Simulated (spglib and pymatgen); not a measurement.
NdS₂ structure problem

An unreduced description of a crystal follows.

```
NdS2
1.0
    0.00000     4.05282     0.00000
   -0.00714     0.00000     8.07084
    8.12706    -4.05282     0.00000
Nd S
4 8
Direct
  0.96109   0.49228   0.52793
  0.90935   0.73330   0.97619
  0.83041   0.23330   0.97619
  0.88215   0.99228   0.52793
  0.26743   0.98834   0.88490
  0.52407   0.73724   0.61922
  0.73897   0.75602   0.24933
  0.24443   0.46956   0.25479
  0.05253   0.96956   0.25479
  0.50175   0.23724   0.61922
  0.28975   0.48834   0.88490
  0.54707   0.25602   0.24933
```

Q: Determine the space group and list the independent atoms.

A: Monoclinic, point group 2/m, Pearson symbol mP12; the primitive cell holds 12 atoms. Sites, in one of the equivalent choices of origin:

Space group P2₁/c (No. 14); a = 8.1271 Å, b = 4.0528 Å, c = 8.0708 Å, α = γ = 90.00°, β = 90.05°

| atom | site | symmetry | x | y | z |
|---|---|---|---|---|---|
| Nd | 4e | 1 | 0.2759 | 0.7895 | 0.1295 |
| S | 4e | 1 | 0.0027 | 0.3459 | 0.1068 |
| S | 4e | 1 | 0.3672 | 0.2612 | 0.3745 |

The structure is the DFT-relaxed one (GGA, GGA+U or r2SCAN) of Materials Project entry mp-13568. Worked out with spglib and pymatgen to 0.01 Å.
